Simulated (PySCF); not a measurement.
Gas-phase reaction: 2 BH2 + N = H2BNH2 + B

Energies from PySCF (xtb for GFN2), thermal terms from the rigid-rotor harmonic-oscillator model, ideal gas at 1 bar. S°(298 K) at PBE0/def2-TZVP differs from the NASA 1993 table for BH2 (+14 J/mol/K); whether the harmonic model or the table's entry is off was not settled. † marks an energy on the PBE0/def2-TZVP geometry and frequencies; other levels use their own. MP2 and CCSD(T) freeze the core. Open shells (unrestricted): BH2 (multiplicity 2), N (multiplicity 4), B (multiplicity 2, electronic degeneracy 6); the rest are closed-shell singlets. GFN2 has no spin-polarisation term. Spin-orbit splitting is ignored; it lowers the true energy and changes the entropy of B. H2BNH2: computed as isolated molecules; such fragments, hydroxides, amides, oligomers or adducts are transient or little studied in the gas. MP2 isn't extrapolated to the basis-set limit; its ΔH°(298 K) is -575.3 kJ in def2-SVP and -611.0 kJ in def2-TZVPP. CCSD(T) isn't extrapolated to the basis-set limit; its ΔH°(298 K) is -577.9 kJ in def2-SVP and -605.7 kJ in def2-TZVPP. The harmonic model lacks anharmonicity and excited electronic states, which grow with temperature; levels with a mode under 35 cm⁻¹ are left out.

```csv
level,"ΔE electronic, kJ","ΔH°(298 K), kJ","ΔS°(298 K), J/K","ΔG°(1800 K), kJ"
BLYP/def2-TZVP†,-669,-627,-160,-328
CCSD(T)/def2-TZVPP†,-647,-606,-160,-306
GFN2-xTB,-790,-753,-159,-457
MP2/def2-SVP†,-617,-575,-160,-276
MP2/def2-TZVPP†,-653,-611,-160,-311
PBE0/def2-QZVP†,-657,-616,-160,-316
```
ΔH° is lowest at GFN2-xTB and highest at MP2/def2-SVP†. No reference value is set beside these.
